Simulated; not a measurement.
**Random alloy of the MnP-type NiSi-NiGe line, x = 0.125 (64 atoms): geometry optimisation**

How does random alloy of the MnP-type NiSi-NiGe line, x = 0.125 (64 atoms) relax, and what do bonds and levels look like afterwards?

Main program and level: unnamed code; Kohn-Sham DFT, PBE, PAW (set soft_2), plane waves.

Report form: the programs' logs are mostly left out.

### Step 1. The structure

The cell holds 64 atoms: 32 Ni, 28 Si and 4 Ge. Cell: a = 10.438 Å, b = 6.728 Å, c = 11.315 Å, α = 90.0°, β = 90.0°, γ = 90.0°. It derives from SiNi (MnP-type NiSi-NiGe) and NiGe, repeated 2×2×2. MnP-type NiSi-NiGe: 64 atoms, 4 of 32 Si sites given to Ge at random, cell and internal coordinates interpolated linearly between the end members (Vegard's rule); not relaxed, displaced by a Gaussian of 0.02 Å. Lattice constants are starting values near those of PBE.

Before any run, some limits are plain. The host structure and its lattice constant were typed by rule, without a check against the phase diagram. The main run has no spin polarisation, so moments on Ni can't form in it, and no Hubbard term.

### Step 2. Single point at the start

The forces at the start show how far the geometry lies from a minimum of this functional.

Contents of input.yaml:

```yaml
crystal:
  lattice:
    - [10.4375, 0.0, 0.0]
    - [0.0, 6.7275, 0.0]
    - [0.0, 0.0, 11.315]
  atoms:
    - { symbol: Ni, position: [0.00701, 0.12318, 0.09282] }
    - { symbol: Ni, position: [0.24404, 0.37757, 0.33968] }
    - { symbol: Ni, position: [0.49944, 0.37274, 0.40681] }
    - { symbol: Ni, position: [0.25342, 0.12935, 0.15261] }
    - { symbol: Si, position: [0.08888, 0.12386, 0.2953] }
    - { symbol: Si, position: [0.15839, 0.37449, 0.04175] }
    - { symbol: Si, position: [0.41058, 0.37673, 0.20475] }
    - { symbol: Si, position: [0.34169, 0.12768, 0.45759] }
[... 52 atom lines left out ...]
    - { symbol: Si, position: [0.58706, 0.62593, 0.79419] }
    - { symbol: Si, position: [0.66298, 0.87467, 0.54221] }
    - { symbol: Si, position: [0.91158, 0.87572, 0.7072] }
    - { symbol: Si, position: [0.83936, 0.62845, 0.95735] }
kpoints:
  mp_grid: { grid: [2, 3, 2] }
hamiltonian:
  xc: pbe
scf:
  occupations: { method: fermi_dirac, width: 0.1 }
output:
  forces: true
```

Started as:

```console
$ dft run input.yaml --threads 6 --pin off --max-ram 102400MiB --backend cuda --events-out ev --progress --plain --runs-dir out
```

Elapsed: 4.2 s, on 1 × NVIDIA H100 80GB HBM3 with 6 threads of AMD EPYC 7R13 (Zen 3), shared host; peak memory 1.3 GiB.

That memory is the host's; the program planned up to 14.9 GiB on the GPU.

Numbers from this run:

| Item | Value |
| --- | --- |
| free energy | -221883.7956 eV |
| free energy per atom | -3466.9343 eV/atom |
| SCF cycles | 9 |
| r.m.s. force component | 0.298 eV/Å |
| longest force | 1.238 eV/Å |
| Fermi energy | 14.57 eV |

The r.m.s. force component of 0.30 eV/Å sets the starting point.

Length of the force by element:

```csv
element,coordination,atoms,mean length of the force (eV/Å),spread,least,most
Ge,all,4,0.565,0.0718,0.451,0.641
Ni,all,32,0.525,0.254,0.137,1.24
Si,all,28,0.376,0.183,0.116,0.825
```

### Step 3. Cell and atoms relaxed

Cell and atoms are freed together, to release stress as well as forces.

input.yaml: that of step 2 with these lines changed.

```diff
@@ -15 +15,5 @@
   forces: true
+relax:
+  f_tol: 0.04
+  max_steps: 150
+  cell: {}
```

It took 18 s on 1 × NVIDIA H100 80GB HBM3 with 6 threads; peak memory 1.4 GiB; 32 s of CPU time.

That memory is the host's; the program planned up to 15.1 GiB on the GPU.

The program notes that the band table was not solved further than the SCF left it.

The steps of the relaxation:

```csv
step,energy less that of the first step (eV),largest force component (eV/Å),pressure (GPa),volume (Å³)
1,0.0000,0.8924,-0.06,794.52
2,-0.4433,0.5414,-0.13,794.53
3,-0.7326,0.0730,0.00,794.29
4,-0.7374,0.0150,0.12,793.81
5,-0.7376,0.0034,0.00,794.39
6*,-0.7379,0.0035,0.00,794.39
```

Relaxation steps marked * repeat the geometry before them on a plane-wave basis chosen anew for their cell, so energy and pressure can jump there.

```csv
cell as run,before,after,change
a (Å),10.438,10.549,+1.1 %
b (Å),6.728,6.602,-1.9 %
c (Å),11.315,11.406,+0.8 %
volume (Å³/atom),12.41,12.41,-0.0 %
```

The atoms that moved most (Å, as changes of fractional coordinates times the final cell):

```csv
atom,dx,dy,dz,length
Ni42,-0.045,0.094,-0.042,0.113
Ni58,-0.034,-0.101,0.000,0.107
Ge31,-0.073,0.005,0.044,0.085
Si45,0.061,-0.004,-0.054,0.081
Ni20,-0.052,-0.053,-0.031,0.081
Ni12,-0.032,0.072,-0.017,0.080
Si40,0.062,-0.039,0.025,0.078
Ni3,-0.062,0.018,-0.042,0.077
```

The relaxation changed the energy by -11.5 meV/atom, and atoms moved by 0.056 Å r.m.s., 0.11 Å at most.

### Step 4. Structure statistics after relaxation

Density 6.18 g/cm³, 12.41 Å³ an atom.

g(r), total and by pair (bins of 0.2 Å):

```csv
r (Å),total,Ni-Ni,Ni-Si,Ni-Ge,Si-Si,Si-Ge,Ge-Ge
2.20,0.74,0.00,1.71,0.00,0.00,0.00,0.00
2.40,4.54,0.00,8.93,10.19,0.00,0.00,0.00
2.60,1.01,1.99,0.00,0.00,2.71,0.00,0.00
2.80,1.00,3.36,0.00,0.00,0.00,3.04,0.00
3.00,0.00,0.00,0.00,0.00,0.00,0.00,0.00
3.20,0.78,0.77,0.00,0.00,2.33,2.65,0.00
3.40,1.45,1.04,0.00,0.00,4.65,5.50,0.00
3.60,0.38,0.00,0.76,0.79,0.00,0.00,0.00
3.80,0.77,0.57,0.57,0.66,1.30,1.52,0.00
4.00,1.84,0.71,3.32,3.33,0.00,0.00,0.00
4.20,1.58,5.58,0.39,0.29,0.00,0.00,0.00
4.40,0.34,1.02,0.12,0.49,0.00,0.00,0.00
4.60,0.85,0.00,0.36,0.00,2.79,2.62,3.62
4.80,1.31,0.00,2.59,2.78,0.00,0.00,0.00
5.00,0.49,0.00,1.04,0.59,0.00,0.00,0.00
5.20,1.03,0.62,1.42,1.83,0.58,0.61,0.00
5.40,0.72,0.76,0.34,0.25,1.47,1.56,1.37
5.60,1.75,0.83,1.69,1.67,2.87,2.31,6.20
5.80,0.73,0.88,0.27,0.29,1.48,1.53,1.21
6.00,0.61,0.92,0.31,0.28,0.81,1.23,0.00
6.20,1.14,2.31,0.52,0.52,1.24,1.17,0.00
6.40,1.18,1.11,1.81,1.73,0.00,0.00,0.00
6.60,1.82,3.04,1.41,1.69,1.41,1.04,3.60
6.80,0.56,0.07,0.70,0.49,0.86,0.72,1.71
7.00,0.69,0.52,0.95,0.95,0.39,0.17,0.00
7.20,0.95,0.60,1.15,1.15,0.88,0.82,1.55
7.40,0.97,0.19,1.14,1.17,1.35,1.56,1.48
7.60,0.74,1.01,0.64,0.56,0.66,0.78,0.00
```

### Step 5. Single point at the relaxed geometry

The electronic structure is read at the final geometry, in a run of its own.

Contents of input.yaml:

```yaml
crystal:
  lattice:
    - [10.54907, -0.00023, 0.00015]
    - [-0.00015, 6.60242, 0.00015]
    - [0.00016, 0.00026, 11.40561]
  atoms:
    - { symbol: Ni, position: [0.00632, 0.12433, 0.09717] }
    - { symbol: Ni, position: [0.24551, 0.3754, 0.34406] }
    - { symbol: Ni, position: [0.49352, 0.37553, 0.40317] }
    - { symbol: Ni, position: [0.2511, 0.13312, 0.15499] }
    [... 54 atom lines left out ...]
    - { symbol: Ni, position: [0.00014, 0.86783, 0.90518] }
    - { symbol: Ni, position: [0.75611, 0.63424, 0.65671] }
    - { symbol: Si, position: [0.58989, 0.62491, 0.78879] }
    - { symbol: Si, position: [0.66022, 0.87557, 0.53874] }
    - { symbol: Si, position: [0.91219, 0.87408, 0.71237] }
    - { symbol: Si, position: [0.84012, 0.6262, 0.96201] }
kpoints:
  mp_grid: { grid: [2, 3, 2] }
hamiltonian:
  xc: pbe
scf:
  occupations: { method: fermi_dirac, width: 0.1 }
output:
  forces: true
  stress: true
  populations: true
  dos:
    method: { smearing: { sigma: 0.08 } }
    de: 0.05
    projected: { site_lists: { Ge: [Ge], Ni: [Ni], Si: [Si] } }
  eigenvalues: true
  write_density: true
  write_potential: true
  volumetric_format: npy
```

Run time: 6.5 s. Hardware: 1 × NVIDIA H100 80GB HBM3 with 6 threads; peak memory 2 GiB.

That memory is the host's; the program planned up to 17.1 GiB on the GPU.

Read from the output:

* free energy: -221884.5335 eV
* free energy per atom: -3466.9458 eV/atom
* SCF cycles: 9
* pressure: -0.002061 GPa
* r.m.s. force component: 0.00106 eV/Å
* longest force: 0.00356 eV/Å
* Fermi energy: 14.63 eV
* levels partly filled by over 2 per cent: 50
* spilling of the projection: 0.01019

Density of states as counts of states in windows of 1 eV (from the Fermi level), total and the larger projections:

```csv
from (eV),to (eV),total,Ni d,Si p,Si s,Ni s
-18,-13,0.0,0.0,0.0,0.0,0.0
-13,-12,4.0,0.0,0.4,1.5,1.6
-12,-11,8.9,0.1,1.7,3.6,2.3
-11,-10,9.6,0.3,2.2,4.5,1.4
-10,-9,9.8,0.5,2.4,4.2,1.3
-9,-8,17.3,1.8,3.3,8.1,2.1
-8,-7,14.4,2.5,1.9,8.4,0.7
-7,-6,12.3,2.7,6.3,0.9,1.4
-6,-5,26.3,8.5,11.6,2.0,2.0
-5,-4,35.7,18.8,11.3,1.6,2.0
-4,-3,103.9,80.7,15.8,1.2,1.7
-3,-2,114.5,100.1,8.9,0.7,0.8
-2,-1,70.3,57.5,7.8,1.3,0.8
-1,0,20.7,12.4,5.0,1.3,0.4
0,1,23.4,9.4,8.6,2.1,0.7
1,2,24.1,7.5,9.4,3.0,1.2
2,3,24.9,5.4,11.5,2.5,2.0
3,4,24.8,3.6,11.5,1.9,3.4
```

Between -26 and -18 eV lie 40 more states.

The stored curve holds about 488 of the 744 electrons; the rest, give or take the few that broadening carries across the Fermi level, lie in deeper levels below its range.

The levels nearest the highest filled one (over half full), pooled over k-points and spins:

```csv
level less the highest filled one (eV),occupation
-0.224,1.81
-0.168,1.70
-0.127,1.58
-0.103,1.49
-0.0234,1.14
0,1.02
0.0072,0.987
0.0144,0.951
0.0148,0.95
0.0776,0.651
0.079,0.645
0.0909,0.594
```

Valence density in the ac plane at fractional y = 0.116, with atoms of Ni and Si and Ge within 0.2 Å of it. It is the smooth field of the valence electrons, not physical close to the nuclei.

Ten steps, logarithmic in the rise over the least value, from '0' (0 e/Å³) to '9' (44 e/Å³), each cell a mean:
```
000000000000110000000002697310
000000001000100000000002586210
000000000000000000000001121000
010000000000000010000000000000
000001000000000000001000000000
000011000000000000011100000000
111111232100000011111233200000
111012687410001111011588510001
752002698410025641001588510125
973101343100148973101244210148
752000011111136752000011111125
110000001111111210000001111111
000000000000110000000000000110
000000001000100000000001000100
000000000000000000000000000000
010000000000000010000000000000
000001000000000000001000000000
000011100000000000011100000000
111111233100000011111233100000
211012688410001111012688510001
752002698410025652002698510025
983101244210138973101243200148
652000011111125752000011111125
110000001101111210000001243111
```
Columns run along a (10.5 Å), rows up along c (11.4 Å). Atoms in or near the plane, at fractional coordinates: Ni at (0.01, 0.10), Ni at (0.25, 0.15), Si at (0.09, 0.29), Si at (0.34, 0.46), Ni at (0.00, 0.60), Ni at (0.25, 0.65), Si at (0.09, 0.79), Si at (0.34, 0.96), Ni at (0.51, 0.09), Ni at (0.75, 0.16), Si at (0.59, 0.29), Si at (0.84, 0.46), Ni at (0.50, 0.59), Ni at (0.76, 0.66) and more.

Electrostatic potential energy in the ac plane at fractional y = 0.116, with atoms of Ni and Si and Ge within 0.2 Å of it. With pseudopotentials it is smooth inside the atoms' cores, unlike the true potential.

Ten even steps from '_' (-53 eV) to '@' (17 eV), each cell a mean:
```
@@@@@@@@@@@@@@%%++..__..++%%@@@@@@@@@@@@@@@@%%**==--==++%%@@
@@@@@@@@@@@@@@@@**--..--**@@@@@@@@@@@@@@@@@@%%**==--==**%%@@
@@@@%%%%@@@@@@@@%%######%%@@@@@@@@@@%%@@@@@@@@%%##**##%%@@@@
%%**====**%%@@@@@@@@@@@@@@@@@@%%##====**%%@@@@@@@@@@@@@@@@@@
##--____--##@@@@@@@@@@@@@@@@@@##--____--##@@@@@@@@@@@@@@@@@@
##==....==%%@@@@@@@@@@@@@@@@@@%%==....==##@@@@@@@@@@@@@@@@@@
@@##****%%%%##****%%@@@@@@@@@@@@%%****##%%##++++##@@@@@@@@@@
%%%%@@@@@@##::__..++%%@@@@@@%%%%%%@@@@@@##--____--%%@@@@@@%%
::==##@@@@##::____==%%@@@@##--::==##@@@@%%--____--%%@@@@**--
__..**@@@@%%**++++##@@@@%%==____..**@@@@@@##++++##@@@@%%==__
::==##@@@@@@@@@@@@%%%%%%%%**--..--##@@@@@@@@@@@@%%%%%%%%**--
%%%%@@@@@@@@@@@@##++==++##%%%%##%%@@@@@@@@@@@@%%++==++##%%%%
@@@@@@@@@@@@@@%%++..__..++%%@@@@@@@@@@@@@@@@%%++..__..++%%@@
@@@@@@@@@@@@@@@@**::..--**@@@@@@@@@@@@@@@@@@@@**--..::**%%@@
@@@@%%%%@@@@@@@@%%######%%@@@@@@@@%%%%@@@@@@@@%%##**##%%@@@@
%%**====**%%@@@@@@@@@@@@@@@@@@%%##====**%%@@@@@@@@@@@@@@@@@@
##--____--##@@@@@@@@@@@@@@@@@@##--____--##@@@@@@@@@@@@@@@@@@
##==....==%%@@@@@@@@@@@@@@@@@@%%==....==##@@@@@@@@@@@@@@@@@@
@@##****%%%%##****%%@@@@@@@@@@@@%%****##%%##++**%%@@@@@@@@@@
##%%@@@@@@##::____==%%@@@@@@%%%%%%@@@@@@##::____==%%@@@@@@%%
..--##@@@@##::____==%%@@@@##==::==##@@@@##::____==%%@@@@##--
____++@@@@@@##++++##@@@@@@++______++@@@@@@##++++##@@@@%%++__
::==##@@@@@@@@@@@@%%%%%%%%**--..--##@@@@@@@@@@@@%%%%%%%%##--
%%%%@@@@@@@@@@@@##++==++##%%%%##%%@@@@@@@@@@@@##**++**##%%%%
```
Columns run along a (10.5 Å; values clipped at the 3rd and 97th percentile), rows up along c (11.4 Å). Atoms in or near the plane, at fractional coordinates: Ni at (0.01, 0.10), Ni at (0.25, 0.15), Si at (0.09, 0.29), Si at (0.34, 0.46), Ni at (0.00, 0.60), Ni at (0.25, 0.65), Si at (0.09, 0.79), Si at (0.34, 0.96), Ni at (0.51, 0.09), Ni at (0.75, 0.16), Si at (0.59, 0.29), Si at (0.84, 0.46), Ni at (0.50, 0.59), Ni at (0.76, 0.66) and more.

Local excerpt of 17 atoms (numbers count through the whole input) about Ge23, one of the 4 Ge atoms; x, y, z are measured from there.

```csv
atom,x,y,z,distance (Å)
Ge23,0.00,0.00,0.00,0.00
Ni18,-1.74,0.00,1.59,2.35
Ni49,1.02,-1.71,-1.32,2.39
Ni33,1.03,1.71,-1.32,2.39
Ni4,-1.66,1.70,-0.61,2.45
Ni20,-1.66,-1.70,-0.61,2.46
Ni19,0.95,0.00,2.27,2.46
Si37,1.93,1.67,0.94,2.72
Si53,1.94,-1.67,0.93,2.72
Si22,-2.61,-0.01,-1.90,3.23
Si54,2.64,-0.01,-1.91,3.26
Si7,0.02,3.30,0.03,3.30
Si7,0.02,-3.30,0.03,3.30
Si16,-0.71,1.66,-2.81,3.34
Si32,-0.71,-1.66,-2.82,3.35
Si24,-0.73,-1.65,2.87,3.39
Si8,-0.73,1.65,2.88,3.40
```

### Step 6. Functional r2SCAN (500 eV)

The meta-GGA r2SCAN uses the kinetic energy density as well as the density and its gradient. Besides, the cutoff goes from 420 to 500 eV.

This step: Kohn-Sham DFT, r2SCAN, PAW (set soft_2), plane waves.

input.yaml: that of step 5 with these lines changed.

```diff
@@ -10,3 +10,3 @@
 hamiltonian:
-  xc: pbe
+  xc: r2scan
 scf:
@@ -22,4 +22 @@
   eigenvalues: true
-  write_density: true
-  write_potential: true
-  volumetric_format: npy
```

Elapsed: 11 s, on 1 × NVIDIA H100 80GB HBM3 with 6 threads; peak memory 2.2 GiB.

That memory is the host's; the program planned up to 18.2 GiB on the GPU.

Geometry and reference: those of the single point at the relaxed geometry.

Forces differ from those of the single point at the relaxed geometry by 52 meV/Å r.m.s.; the pressure by -4.9 GPa. It took 11 s and 18 cycles; the reference's time can't be set against it, since the two runs asked for unlike analyses.

### Step 7. Results

```
energy change in the relaxation : -11.53 meV/atom
r.m.s. displacement             : 0.056 Å
largest displacement            : 0.113 Å
free energy per atom            : -3466.9458 eV/atom
density                         : 6.177 g/cm³
pressure                        : -0.002061 GPa
r.m.s. force component          : 0.00106 eV/Å
wall time of the 4 DFT runs     : 40 s
```

What this shows: Relaxation lowers the energy by 11.5 meV/atom and moves atoms by 0.056 Å r.m.s.; the r.m.s. force component goes from 0.30 to 0.0011 eV/Å. Displacements are taken in the final cell, so they leave out its strain. The cell shrank by 0.0 % in volume. From the first step to the last the energy fell by 0.738 eV, across changes of basis, and the largest move was 0.11 Å (Ni42). 50 levels are partly filled, by over 2 % (on the run's k-points): no clear gap opens at this level.

[Logs are printed without paths, hosts, clocks, repeated set-up lines and the standing remarks that a program may print on its own settings, such as how far it seeks lower states.]

[Hosts, paths, dates, database ids (printed as entryN), source tags and the programs' standing remarks are cut or masked in the printed files.]
